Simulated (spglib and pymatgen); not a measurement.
Space group Cc (No. 9); a = 14.5118 Å, b = 5.6976 Å, c = 10.5678 Å, α = γ = 90.00°, β = 110.30°

| atom | site | symmetry | x | y | z |
|---|---|---|---|---|---|
| Cs | 4a | 1 | 0.1520 | 0.4878 | 0.2726 |
| Os | 4a | 1 | 0.0021 | 0.0325 | 0.5024 |
| Os | 4a | 1 | 0.3180 | 0.0638 | 0.1243 |
| O | 4a | 1 | 0.3887 | 0.5193 | 0.3757 |
| O | 4a | 1 | 0.0059 | 0.0096 | 0.1663 |
| O | 4a | 1 | 0.0819 | 0.2438 | 0.4838 |
| O | 4a | 1 | 0.0589 | 0.2199 | 0.9762 |
| O | 4a | 1 | 0.4309 | 0.1330 | 0.0377 |
| O | 4a | 1 | 0.2387 | 0.0089 | 0.7096 |
| O | 4a | 1 | 0.2811 | 0.3483 | 0.0752 |
| O | 4a | 1 | 0.4301 | 0.0246 | 0.2531 |
| O | 4a | 1 | 0.2834 | 0.1374 | 0.4944 |

Question: Generate every atomic position in the conventional cell.

Answer: 48 atoms, in fractional coordinates:

```tsv
atom	x	y	z
Cs	0.1520	0.4878	0.2726
Cs	0.1520	0.5122	0.7726
Cs	0.6520	0.0122	0.7726
Cs	0.6520	0.9878	0.2726
Os	0.0021	0.0325	0.5024
Os	0.0021	0.9675	0.0024
Os	0.5021	0.4675	0.0024
Os	0.5021	0.5325	0.5024
Os	0.3180	0.0638	0.1243
Os	0.3180	0.9362	0.6243
Os	0.8180	0.4362	0.6243
Os	0.8180	0.5638	0.1243
O	0.3887	0.4807	0.8757
O	0.3887	0.5193	0.3757
O	0.8887	0.0193	0.3757
O	0.8887	0.9807	0.8757
O	0.0059	0.0096	0.1663
O	0.0059	0.9904	0.6663
O	0.5059	0.4904	0.6663
O	0.5059	0.5096	0.1663
O	0.0819	0.2438	0.4838
O	0.0819	0.7562	0.9838
O	0.5819	0.2562	0.9838
O	0.5819	0.7438	0.4838
O	0.0589	0.2199	0.9762
O	0.0589	0.7801	0.4762
O	0.5589	0.2801	0.4762
O	0.5589	0.7199	0.9762
O	0.4309	0.1330	0.0377
O	0.4309	0.8670	0.5377
O	0.9309	0.3670	0.5377
O	0.9309	0.6330	0.0377
O	0.2387	0.0089	0.7096
O	0.2387	0.9911	0.2096
O	0.7387	0.4911	0.2096
O	0.7387	0.5089	0.7096
O	0.2811	0.3483	0.0752
O	0.2811	0.6517	0.5752
O	0.7811	0.1517	0.5752
O	0.7811	0.8483	0.0752
O	0.4301	0.0246	0.2531
O	0.4301	0.9754	0.7531
O	0.9301	0.4754	0.7531
O	0.9301	0.5246	0.2531
O	0.2834	0.1374	0.4944
O	0.2834	0.8626	0.9944
O	0.7834	0.3626	0.9944
O	0.7834	0.6374	0.4944
```

The structure is the DFT-relaxed one (GGA, GGA+U or r2SCAN) of Materials Project entry mp-734596. Analysis: spglib and pymatgen, 0.01 Å.
